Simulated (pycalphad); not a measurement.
Source of the numbers: pycalphad with the COST 507 light-alloy database (1999); pressure 1 atm. The database dates from 1999; later assessments differ in places, in temperatures and in the compounds included. Phase fractions are per mole of atoms. Kinetics are ignored, which matters at the lower temperatures.

Problem. Give the equilibrium state of Ti-86.14W (wt.%) at 2477 °C.

Solution. bcc, fraction 0.663, with 94.3 W wt.%; liquid, fraction 0.337, with 54.3 W wt.%.

Problem. Give the equilibrium state of Ti-86.14W (wt.%) at 677 °C.

Solution. bcc, fraction 0.886, with 89.9 W wt.%; hcp, fraction 0.114, with 0.48 W wt.%.
